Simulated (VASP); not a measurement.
# Lattice of GaPPt5 across functionals and dispersion corrections, part 3 of 3

Wanted: equilibrium cells of GaPPt5 at many levels, with their cost. The start is a computed cell from the Materials Project.

VASP 6.6.1, plane waves and PAW; the level of theory is named at each step.

Still holding for the runs below: The k-mesh is coarse for a metal.

So far. Step 3 (Relaxation with PBEsol): It ends at 14.87 Å³/atom, -1.5 % from the start, with 0.04 GPa left. The conventional cell has a = 3.896 and c = 6.856 Å. Step 4 (Relaxation with r2SCAN): It ends at 15.10 Å³/atom, +0.1 % from the start, with 0.02 GPa left. The conventional cell has a = 3.914 and c = 6.901 Å.

## 5. Relaxation with r2SCAN + rVV10

This step: r2SCAN with rVV10; plane waves and PAW (Ga_d, P, Pt) (VASP 6.6.1).

LUSE_VDW switches on a nonlocal correlation term for dispersion.

Input file INCAR:

```
SYSTEM = GaPPt5
PREC = Accurate
ENCUT = 520
EDIFF = 1E-06
NELM = 100
ISMEAR = -1
SIGMA = 0.05
LREAL = .FALSE.
ALGO = Normal
METAGGA = R2SCAN
LUSE_VDW = .TRUE.
IVDW_NL = 2
BPARAM = 11.95
CPARAM = 0.0093
LASPH = .TRUE.
NBANDS = 42
LORBIT = 11
LWAVE = .FALSE.
LCHARG = .FALSE.
KPAR = 8
IBRION = 2
NSW = 60
ISIF = 3
EDIFFG = -0.01
```

Input file POSCAR:

```
GaPPt5
1.0
    3.9176303600      0.0000000000      0.0000000000
    0.0000000000      3.9176303600      0.0000000000
    0.0000000000      0.0000000000      6.8845979100
Ga P Pt
1 1 5
Direct
    0.5000000000      0.5000000000      0.0000000000
    0.0000000000      0.0000000000      0.5000000000
    0.0000000000      0.5000000000      0.2899181300
    0.0000000000      0.5000000000      0.7100818700
    0.5000000000      0.0000000000      0.2899181300
    0.5000000000      0.0000000000      0.7100818700
    0.0000000000      0.0000000000      0.0000000000
```

Input file KPOINTS:

```
Automatic mesh
0
Gamma
6 6 4
0 0 0
```

The projector-augmented-wave data sets are Ga_d, P and Pt (PBE family, release 64).

The run is started by

```console
$ mpirun -np 8 vasp_std
```

Log:

```text
[banner, memory and clock lines left out]
running    8 mpi-ranks, on    1 nodes
[...]
[... a notice as in an earlier step ...]

|                                                                             |
|               ----> ADVICE to this user running VASP <----                  |
|                                                                             |
|     You have switched on vdW-DFT.                                           |
|     This routine was written and supplied by Jiri Klimes. We recommend      |
|     that you carefully read and cite the following publications:            |
|       J. Klimes, D.R. Bowler, A. Michelides                                 |
|          J. Phys.: Cond Matt. 22 022201 (2010)                              |
|       J. Klimes, D.R. Bowler, A. Michelides                                 |
|          Phys. Rev. B. 83, 195131 (2011)                                    |
|     and references therein.                                                 |
[...]
Total rVV10 correction in eV:      1.2378359    81.7889600
Total rVV10 correction in eV:      1.2378359    81.7889600
Total rVV10 correction in eV:      1.2378359    81.7889600
Total rVV10 correction in eV:      1.2378359    81.7889600
Total rVV10 correction in eV:      1.2378359    81.7889600
Total rVV10 correction in eV:      1.2378359    81.7889600
Total rVV10 correction in eV:      1.2378434    81.7889600
Total rVV10 correction in eV:      1.2378434    81.7889600
Total rVV10 correction in eV:      1.2378434    81.7889600
Total rVV10 correction in eV:      1.2378434    81.7889600
Total rVV10 correction in eV:      1.2378434    81.7889600
Total rVV10 correction in eV:      1.2378434    81.7889600
Total rVV10 correction in eV:      1.2378434    81.7889600
Total rVV10 correction in eV:      1.2378434    81.7889600
   1 F= -.28014888E+03 E0= -.28014306E+03  d E =-.280149E+03
[... from here on, the cycles between the ionic steps are left out ...]
   2 F= -.28013596E+03 E0= -.28013023E+03  d E =0.129126E-01
   3 F= -.28015234E+03 E0= -.28014653E+03  d E =-.346356E-02
   4 F= -.28015234E+03 E0= -.28014653E+03  d E =-.346089E-02
   5 F= -.28015254E+03 E0= -.28014674E+03  d E =-.200085E-03
   6 F= -.28015259E+03 E0= -.28014680E+03  d E =-.249731E-03
[...]
reached required accuracy - stopping structural energy minimisation
```

Run time: 6 min. Hardware: 8 MPI ranks of Intel Xeon 6975P-C (Granite Rapids), shared host; peak memory 4 GiB.

OUTCAR, selected parts (step 5):

```text
  Total        0.0122086      0.0122086     -0.0242653      0.0000000     -0.0000000     -0.0000000
  in kB        0.1862778      0.1862778     -0.3702379      0.0000000     -0.0000000     -0.0000000
  external PRESSURE =       0.0007726 kB  Pullay stress =       0.0000000 kB

 POSITION                                       TOTAL-FORCE (eV/Angst)
 -----------------------------------------------------------------------------------
      1.95283      1.95283      0.00000        -0.000000      0.000000      0.000000
      0.00000      0.00000      3.44189        -0.000000      0.000000      0.000000
      0.00000      1.95283      1.99830        -0.000000      0.000000      0.006324
      0.00000      1.95283      4.88547         0.000000     -0.000000     -0.006324
      1.95283      0.00000      1.99830         0.000000      0.000000      0.006324
      1.95283      0.00000      4.88547        -0.000000     -0.000000     -0.006324
      0.00000      0.00000     -0.00000        -0.000000      0.000000      0.000000
 -----------------------------------------------------------------------------------
    total drift:                                0.000000      0.000000      0.000000

  FREE ENERGIE OF THE ION-ELECTRON SYSTEM (eV)
  ---------------------------------------------------
  free  energy   TOTEN  =      -280.1525874449 eV

  energy  without entropy=     -280.1410172140  energy(sigma->0) =     -280.14680233

[... 2 parts as in an earlier step ...]

[... 2 further parts left out ...]
[key lines of the parts left out:]
E-fermi :  10.7492
```

The steps of the relaxation:

```csv
step,energy less that of the first step (eV),largest force (eV/Å),pressure (GPa),volume (Å³)
1,0.0000,0.0314,-1.51,105.66
2,0.0129,0.0130,3.66,103.50
3,-0.0035,0.0261,0.07,104.97
4,-0.0035,0.0266,0.01,104.99
5,-0.0037,0.0153,0.01,105.00
6,-0.0037,0.0063,0.00,105.01
```

```csv
"conventional cell, symmetrised",before,after,change
a (Å),3.918,3.906,-0.3 %
b (Å),3.918,3.906,-0.3 %
c (Å),6.885,6.884,-0.0 %
volume (Å³/atom),15.09,15.00,-0.6 %
```

The relaxed structure:

```cif
data_structure
_symmetry_space_group_name_H-M 'P 1'
_symmetry_Int_Tables_number 1
_cell_length_a 3.9057
_cell_length_b 3.9057
_cell_length_c 6.8838
_cell_angle_alpha 90.000
_cell_angle_beta 90.000
_cell_angle_gamma 90.000
_cell_volume 105.01
loop_
_atom_site_label
_atom_site_type_symbol
_atom_site_fract_x
_atom_site_fract_y
_atom_site_fract_z
_atom_site_occupancy
Ga1 Ga 0.50000 0.50000 0.00000 1
P2 P 0.00000 0.00000 0.50000 1
Pt3 Pt 0.00000 0.50000 0.29029 1
Pt4 Pt 0.00000 0.50000 0.70971 1
Pt5 Pt 0.50000 0.00000 0.29029 1
Pt6 Pt 0.50000 0.00000 0.70971 1
Pt7 Pt 0.00000 0.00000 0.00000 1
```

It ends at 15.00 Å³/atom, -0.6 % from the start, with 0.00 GPa left. The conventional cell has a = 3.906 and c = 6.884 Å. Against plain r2SCAN, the dispersion term moves a by -0.2 % and c by -0.2 %.

## 6. Relaxation with vdW-DF-cx

This step: vdW-DF-cx; plane waves and PAW (Ga_d, P, Pt) (VASP 6.6.1).

vdW-DF-cx takes its exchange from the same plasmon model as its correlation.

Edit INCAR of step 5 so:

```diff
@@ -9,7 +9,5 @@
 ALGO = Normal
-METAGGA = R2SCAN
+GGA = CX
+AGGAC = 0
 LUSE_VDW = .TRUE.
-IVDW_NL = 2
-BPARAM = 11.95
-CPARAM = 0.0093
 LASPH = .TRUE.
```

POSCAR is that of step 5.

KPOINTS is that of step 5.

The run is started by

```console
$ mpirun -np 8 vasp_std
```

Log:

```text
[banner, memory and clock lines left out]
running    8 mpi-ranks, on    1 nodes
[...]
[... a notice as in an earlier step ...]

 [... a notice as in an earlier step ...]

 [... a notice as in an earlier step ...]

 LDA part: xc-table for (Slater+PW92), standard interpolation
 POSCAR, INCAR and KPOINTS ok, starting setup
[...]
entering main loop
       N       E                     dE             d eps       ncg     rms          rms(c)
DAV:   1     0.642389295750E+03    0.64239E+03   -0.31937E+04  2824   0.206E+03
DAV:   2     0.468683626961E+02   -0.59552E+03   -0.56469E+03  2792   0.559E+02
DAV:   3    -0.256701921881E+02   -0.72539E+02   -0.68798E+02  2876   0.140E+02
DAV:   4    -0.291696718784E+02   -0.34995E+01   -0.34454E+01  2866   0.327E+01
[...]
DAV:  12    -0.271187041508E+02    0.26772E-04   -0.16926E-04  2966   0.109E-01    0.249E-02
DAV:  13    -0.271187038947E+02    0.25603E-06   -0.11827E-05  3294   0.271E-02    0.476E-03
DAV:  14    -0.271187033346E+02    0.56019E-06   -0.89016E-07  1536   0.559E-03
   1 F= -.27118703E+02 E0= -.27112735E+02  d E =-.271187E+02
[... from here on, the cycles between the ionic steps are left out ...]
   2 F= -.27110775E+02 E0= -.27104937E+02  d E =0.792810E-02
   3 F= -.27120810E+02 E0= -.27114870E+02  d E =-.210697E-02
   4 F= -.27120810E+02 E0= -.27114870E+02  d E =-.210620E-02
   5 F= -.27120856E+02 E0= -.27114914E+02  d E =-.463900E-04
 trial-energy change:   -0.000046  1 .order   -0.000048   -0.000081   -0.000015
 step:   1.0613(harm=  1.0613)  dis= 0.00051  next Energy=   -27.120859 (dE=-0.498E-04)
 reached required accuracy - stopping structural energy minimisation
```

It took 3.3 min on 8 MPI ranks; peak memory 4.6 GiB; 21 min of CPU time.

OUTCAR, selected parts (step 6):

```text
  Total        0.0113058      0.0113058      0.0339667      0.0000000      0.0000000     -0.0000000
  in kB        0.1723345      0.1723345      0.5177559      0.0000000      0.0000000     -0.0000000
  external PRESSURE =       0.2874750 kB  Pullay stress =       0.0000000 kB

 POSITION                                       TOTAL-FORCE (eV/Angst)
 -----------------------------------------------------------------------------------
      1.95461      1.95461      0.00000         0.000000      0.000000      0.000000
      3.90921      3.90921      3.43899         0.000000      0.000000      0.000000
      0.00000      1.95461      1.99347        -0.000000      0.000000     -0.001644
      0.00000      1.95461      4.88451         0.000000     -0.000000      0.001644
      1.95461     -0.00000      1.99347         0.000000      0.000000     -0.001644
      1.95461     -0.00000      4.88451         0.000000     -0.000000      0.001644
      3.90921      3.90921      0.00000         0.000000      0.000000      0.000000
 -----------------------------------------------------------------------------------
    total drift:                                0.000000      0.000000     -0.000000

  FREE ENERGIE OF THE ION-ELECTRON SYSTEM (eV)
  ---------------------------------------------------
  free  energy   TOTEN  =       -27.1208559227 eV

  energy  without entropy=      -27.1089718340  energy(sigma->0) =      -27.11491388

[... 2 parts as in an earlier step ...]

[... 2 further parts left out ...]
[key lines of the parts left out:]
E-fermi :  10.7644
```

It ends at 15.02 Å³/atom, -0.5 % from the start, with 0.03 GPa left. The conventional cell has a = 3.909 and c = 6.878 Å.

## 7. Relaxation with PBEsol + D3(BJ)

This step: PBEsol with D3(BJ); plane waves and PAW (Ga_d, P, Pt) (VASP 6.6.1).

A dispersion term adds the long-range attraction that semilocal functionals lack. D3 with Becke-Johnson damping keeps a finite attraction at short range.

Edit INCAR of step 6 so:

```diff
@@ -9,7 +9,6 @@
 ALGO = Normal
-GGA = CX
-AGGAC = 0
-LUSE_VDW = .TRUE.
+GGA = PS
+IVDW = 12
+NBANDS = 42
 LASPH = .TRUE.
-NBANDS = 42
 LORBIT = 11
```

POSCAR is that of step 6.

KPOINTS is that of step 6.

The run is started by

```console
$ mpirun -np 8 vasp_std
```

Log:

```text
[... set-up lines as in an earlier step ...]
 entering main loop
       N       E                     dE             d eps       ncg     rms          rms(c)
[... 14 cycles as in an earlier step ...]
   1 F= -.51716412E+02 E0= -.51710418E+02  d E =-.517164E+02
[... from here on, the cycles between the ionic steps are left out ...]
   2 F= -.50903718E+02 E0= -.50899662E+02  d E =0.812694E+00
   3 F= -.51865565E+02 E0= -.51859949E+02  d E =-.149153E+00
   4 F= -.51865759E+02 E0= -.51860154E+02  d E =-.149347E+00
   5 F= -.51865734E+02 E0= -.51860138E+02  d E =-.149323E+00
   6 F= -.51865562E+02 E0= -.51859953E+02  d E =0.172221E-03
   7 F= -.51865782E+02 E0= -.51860181E+02  d E =-.471431E-04
   8 F= -.51865781E+02 E0= -.51860179E+02  d E =-.464915E-04
   9 F= -.51865782E+02 E0= -.51860181E+02  d E =-.471956E-04
  10 F= -.51865782E+02 E0= -.51860181E+02  d E =-.473461E-04
  11 F= -.51865782E+02 E0= -.51860181E+02  d E =-.473899E-04
  12 F= -.51865813E+02 E0= -.51860221E+02  d E =-.307740E-04
 trial-energy change:   -0.000031  1 .order   -0.000033   -0.000048   -0.000018
 step:   1.1919(harm=  1.1919)  dis= 0.00106  next Energy=   -51.865820 (dE=-0.381E-04)
 reached required accuracy - stopping structural energy minimisation
```

Run time: 86 s. Hardware: 8 MPI ranks; peak memory 2.7 GiB; 9.1 min of CPU time.

OUTCAR, selected parts (step 7):

```text
 Edisp (eV)   -4.59717

 Edisp (eV)   -4.59735

  Total      -0.01391    -0.01391     0.01134     0.00000    -0.00000     0.00000
  in kB      -0.22012    -0.22012     0.17940     0.00000    -0.00000     0.00000
  external pressure =       -0.09 kB  Pullay stress =        0.00 kB

 POSITION                                       TOTAL-FORCE (eV/Angst)
 -----------------------------------------------------------------------------------
      1.93066      1.93066      0.00000        -0.000000     -0.000000      0.000000
      3.86133      3.86133      3.39492        -0.000000     -0.000000      0.000000
     -0.00000      1.93066      1.96994        -0.000000      0.000000      0.005351
     -0.00000      1.93066      4.81990         0.000000     -0.000000     -0.005351
      1.93066      0.00000      1.96994        -0.000000      0.000000      0.005351
      1.93066      0.00000      4.81990         0.000000     -0.000000     -0.005351
      3.86133      3.86133      0.00000        -0.000000     -0.000000      0.000000
 -----------------------------------------------------------------------------------
    total drift:                                0.000000      0.000000     -0.000000

  FREE ENERGIE OF THE ION-ELECTRON SYSTEM (eV)
  ---------------------------------------------------
  free  energy   TOTEN  =       -51.8658125848 eV

  energy  without entropy=      -51.8546303679  energy(sigma->0) =      -51.86022148

[... 2 parts as in an earlier step ...]

[... 2 further parts left out ...]
[key lines of the parts left out:]
E-fermi :  11.4064
```

It ends at 14.46 Å³/atom, -4.2 % from the start, with -0.01 GPa left. The conventional cell has a = 3.861 and c = 6.790 Å. Against plain PBEsol, the dispersion term moves a by -0.9 % and c by -1.0 %.

## 8. Relaxation with AM05

This step: AM05; plane waves and PAW (Ga_d, P, Pt) (VASP 6.6.1).

AM05 is built from the electron gas and the surface model, and does well on lattice constants.

Edit INCAR of step 7 so:

```diff
@@ -9,4 +9,3 @@
 ALGO = Normal
-GGA = PS
-IVDW = 12
+GGA = AM
 NBANDS = 42
```

POSCAR is that of step 7.

KPOINTS is that of step 7.

The run is started by

```console
$ mpirun -np 8 vasp_std
```

Log:

```text
[... set-up lines as in an earlier step ...]
 entering main loop
       N       E                     dE             d eps       ncg     rms          rms(c)
DAV:   1     0.622932332891E+03    0.62293E+03   -0.31933E+04  2824   0.206E+03
DAV:   2     0.280041214147E+02   -0.59493E+03   -0.56420E+03  2792   0.557E+02
DAV:   3    -0.440690803875E+02   -0.72073E+02   -0.68336E+02  2882   0.139E+02
DAV:   4    -0.475336025930E+02   -0.34645E+01   -0.34139E+01  2914   0.325E+01
[...]
DAV:  12    -0.454137287666E+02    0.29370E-04   -0.18977E-04  2914   0.116E-01    0.245E-02
DAV:  13    -0.454137288636E+02   -0.97001E-07   -0.13154E-05  3198   0.277E-02    0.511E-03
DAV:  14    -0.454137284478E+02    0.41581E-06   -0.95214E-07  1616   0.600E-03
   1 F= -.45413728E+02 E0= -.45407669E+02  d E =-.454137E+02
[... from here on, the cycles between the ionic steps are left out ...]
   2 F= -.45251718E+02 E0= -.45246290E+02  d E =0.162011E+00
   3 F= -.45451339E+02 E0= -.45445445E+02  d E =-.376109E-01
   4 F= -.45451349E+02 E0= -.45445459E+02  d E =-.376210E-01
   5 F= -.45451579E+02 E0= -.45445690E+02  d E =-.229110E-03
   6 F= -.45451624E+02 E0= -.45445738E+02  d E =-.274563E-03
[...]
reached required accuracy - stopping structural energy minimisation
```

The job ended after 67 s (8 MPI ranks; peak memory 2.6 GiB; 7 min of CPU time).

OUTCAR, selected parts (step 8):

```text
  Total       -0.0139845     -0.0139845      0.0646927      0.0000000      0.0000000      0.0000000
  in kB       -0.2167507     -0.2167507      1.0026946      0.0000000      0.0000000      0.0000000
  external PRESSURE =       0.1897311 kB  Pullay stress =       0.0000000 kB

 POSITION                                       TOTAL-FORCE (eV/Angst)
 -----------------------------------------------------------------------------------
      1.94464      1.94464      0.00000        -0.000000      0.000000     -0.000000
      0.00000     -0.00000      3.41686        -0.000000      0.000000     -0.000000
      3.88929      1.94464      1.98528         0.000000     -0.000000      0.000476
      0.00000      1.94464      4.84844        -0.000000      0.000000     -0.000476
      1.94464     -0.00000      1.98528         0.000000     -0.000000      0.000476
      1.94464      3.88929      4.84844        -0.000000      0.000000     -0.000476
      0.00000     -0.00000      0.00000        -0.000000      0.000000     -0.000000
 -----------------------------------------------------------------------------------
    total drift:                                0.000000      0.000000      0.000000

  FREE ENERGIE OF THE ION-ELECTRON SYSTEM (eV)
  ---------------------------------------------------
  free  energy   TOTEN  =       -45.4516239895 eV

  energy  without entropy=      -45.4398512406  energy(sigma->0) =      -45.44573762

[... 2 parts as in an earlier step ...]

[... 2 further parts left out ...]
[key lines of the parts left out:]
E-fermi :  11.0123
```

It ends at 14.77 Å³/atom, -2.2 % from the start, with 0.02 GPa left. The conventional cell has a = 3.889 and c = 6.834 Å.

## 9. The cells as a table

This step: relaxed cells at several levels; plane waves and PAW (VASP 6.6.1).

No new run; the numbers come from the runs before.

Lengths are those of the conventional cell; cost is the wall time of each run, as given at its step, times its ranks, without the set-up around it. Results by level, by row:

```csv
level,volume (Å³/atom),change from the start (%),a (Å),c (Å),cost (core minutes)
LDA,14.7,-2.6,3.881,6.831,5.73
PBEsol,14.87,-1.5,3.896,6.856,7.07
r2SCAN,15.1,0.1,3.914,6.901,24.4
r2SCAN + rVV10,15,-0.6,3.906,6.884,47.6
vdW-DF-cx,15.02,-0.5,3.909,6.878,26
PBEsol + D3(BJ),14.46,-4.2,3.861,6.79,11.5
AM05,14.77,-2.2,3.889,6.834,8.93
```

## 10. Outcome

```yaml
volume_lda: 14.70 Å³/atom
volume_pbesol: 14.87 Å³/atom
volume_r2scan: 15.10 Å³/atom
volume_r2scan_rvv10: 15.00 Å³/atom
volume_vdw_df_cx: 15.02 Å³/atom
volume_pbesol_d3_bj: 14.46 Å³/atom
volume_am05: 14.77 Å³/atom
```

**Reading.** For GaPPt5 the levels give volumes between 14.46 Å³/atom (PBEsol + D3(BJ)) and 15.10 Å³/atom (r2SCAN), a spread of 4.4 %, while the cost of the finished runs spans a factor of 8.3. The costs hold the number of ionic steps as well as the price of the functional. Adding rVV10 to r2SCAN changes the volume by -0.7 % (a by -0.2 % and c by -0.2 %). Adding D3(BJ) to PBEsol changes the volume by -2.7 % (a by -0.9 % and c by -1.0 %). Within 0.02 Å all end in space group P4/mmm; the runs can't lower the symmetry of the start. The k-sampling is coarse for a metal, so the Fermi level, pressures and the shape of the cell carry errors. Spin-orbit coupling is left out. Each is a single relaxation on the plane waves of the start cell, so larger changes of volume carry a basis-set error that was not tested here. Zero-point and thermal expansion are not included.

[Lines on the potential files, build, host, timing and source positions are cut from VASP's logs without a mark.]

[Logs are printed without paths, hosts, clocks, repeated set-up lines and the standing remarks that a program may print on its own settings, such as how far it seeks lower states.]

[Hosts, paths, dates, database ids (printed as entryN), source tags and the programs' standing remarks are cut or masked in the printed files.]

[A measured line is paired with the nearest computed mode of its activity, which favours agreement.]

[In band tables of VASP the shares of atoms and orbitals are scaled to a sum of 1 inside the atoms' spheres.]
